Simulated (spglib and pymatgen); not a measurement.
```cif
data_Au3Gd3Mg3
_chemical_formula_sum 'Gd3 Mg3 Au3'
_space_group_name_H-M_alt 'P-62m'
_space_group_IT_number 189
_space_group_name_Hall 'P -6 -2'
_cell_length_a 7.48284
_cell_length_b 7.48284
_cell_length_c 4.27714
_cell_angle_alpha 90.000
_cell_angle_beta 90.000
_cell_angle_gamma 120.000
loop_
_atom_site_label
_atom_site_type_symbol
_atom_site_symmetry_multiplicity
_atom_site_Wyckoff_symbol
_atom_site_fract_x
_atom_site_fract_y
_atom_site_fract_z
_atom_site_occupancy
Gd1 Gd 3 f 0.00000 0.41268 0.00000 1
Mg1 Mg 3 g 0.24280 0.24280 0.50000 1
Au1 Au 1 a 0.00000 0.00000 0.00000 1
Au2 Au 2 d 0.33333 0.66667 0.50000 1
```

Question: Decompose the zone-centre vibrations into irreducible representations and say which are IR or Raman active.

Answer: Point group -6m2, 9 atoms in the primitive cell, 27 modes. Γ = 2A1' + 2A2' + 7E' + A1'' + 4A2'' + 2E''. Acoustic: E' + A2''. IR active: 6E' + 3A2''. Raman active: 2A1' + 6E' + 2E''. Silent: 2A2' + A1''. (Labels as in phonopy's character tables, standard setting.)

Structure: Materials Project mp-580154, relaxed with DFT. (spglib and pymatgen; tolerance 0.01 Å.)
